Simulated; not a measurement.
Species: C10H12Si, SMILES `C=C/C(=C/[SiH3])c1ccccc1` (C–C–C–C torsion -174°, C–C–C–C torsion -118°) (charge 0, multiplicity 1), formula C$_{10}$H$_{12}$Si.

### Question
How many basis functions does the program with frozen-core CCSD(T)/cc-pVDZ // B3LYP-D3(BJ)/def2-SVP use, how many core orbitals are frozen, and how many electrons are correlated?

### Answer
218 basis functions and 15 frozen orbitals, which leaves 56 correlated electrons. Core time is of the order of minutes.
